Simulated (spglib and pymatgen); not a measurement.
Cs2VF6 structure problem

The cell below is in an arbitrary setting: basis, origin, orientation and order of atoms are not standard.

```
Cs2VF6
1.0
   -3.08982    -7.30204     0.00000
    6.17964     0.00000    -7.23785
    3.08982    -7.30204     0.00000
Cs F V
4 12 2
Direct
  0.58976   0.64606   0.68720
  0.86445   0.14606   0.96189
  0.27169   0.64606   0.36913
  0.54638   0.14606   0.64382
  0.07669   0.14606   0.17413
  0.32567   0.14606   0.42311
  0.16093   0.32650   0.33615
  0.33609   0.82650   0.63399
  0.81047   0.64606   0.90791
  0.59959   0.32650   0.89749
  0.23871   0.96562   0.25837
  0.97521   0.46562   0.99487
  0.05945   0.64606   0.15689
  0.80005   0.96562   0.69703
  0.53655   0.46562   0.43353
  0.89743   0.82650   0.07265
  0.20298   0.14606   0.30042
  0.93316   0.64606   0.03060
```

Q: Determine the space group and list the independent atoms.

A: Orthorhombic, point group mmm, Pearson symbol oS36; the primitive cell holds 18 atoms. Sites, in one of the equivalent choices of origin:

Space group Cmcm (No. 63); a = 6.1796 Å, b = 14.6041 Å, c = 7.2378 Å, α = 90.00°, β = 90.00°, γ = 90.00°

| atom | site | symmetry | x | y | z |
|---|---|---|---|---|---|
| Cs | 4c | m2m | 0.0000 | 0.0464 | 0.7500 |
| Cs | 4c | m2m | 0.0000 | 0.2717 | 0.2500 |
| V | 4c | m2m | 0.0000 | 0.6151 | 0.2500 |
| F | 4c | m2m | 0.0000 | 0.7414 | 0.2500 |
| F | 4c | m2m | 0.0000 | 0.4924 | 0.2500 |
| F | 16h | 1 | 0.2807 | 0.1183 | 0.0696 |

Structure: Materials Project mp-27239, relaxed with DFT. Worked out with spglib and pymatgen to 0.01 Å.
